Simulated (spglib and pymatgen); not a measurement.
A powder of EuMg2Cu9 is hexagonal.

Simulated powder pattern, Cu Kα, λ = 1.54184 Å (kinematic, ideal powder, no thermal factors, no anomalous dispersion; the 18 strongest lines at most, above 1 %, up to 2θ = 90°):

| 2θ (°) | I/Imax (%) |
|---|---|
| 11.00 | 36 |
| 23.07 | 14 |
| 26.23 | 24 |
| 34.56 | 22 |
| 35.40 | 21 |
| 37.18 | 16 |
| 41.11 | 8.0 |
| 41.51 | 40 |
| 42.13 | 100 |
| 44.59 | 14 |
| 45.08 | 28 |
| 47.16 | 11 |
| 49.48 | 7.8 |
| 58.10 | 13 |
| 67.57 | 8.5 |
| 68.17 | 22 |
| 74.91 | 19 |
| 81.15 | 9.7 |

Question: Index the lines and give the lattice centring and cell parameters.

Answer: Centring P, a = b = 5.0707 Å, c = 16.0886 Å, α = β = 90.00°, γ = 120.00°. Lines: 11.00° (0002), 23.07° (1 0 -1 2), 26.23° (1 0 -1 3), 34.56° (1 0 -1 5), 35.40° (1 1 -2 0), 37.18° (1 1 -2 2), 41.11° (2 0 -2 0), 41.51° (2 0 -2 1), 42.13° (1 1 -2 4), 44.59° (2 0 -2 3), 45.08° (0008), 47.16° (2 0 -2 4), 49.48° (1 1 -2 6), 58.10° (2 0 -2 7), 67.57° (2 0 -2 9), 68.17° (3 0 -3 4), 74.91° (2 2 -4 0), 81.15° (1 1 -2 12). The structure behind the pattern has space group P6₃/mmc (No. 194); the lines alone need not fix it.

The structure is the DFT-relaxed one (GGA, GGA+U or r2SCAN) of Materials Project entry mp-13223. Worked out with spglib and pymatgen to 0.01 Å.
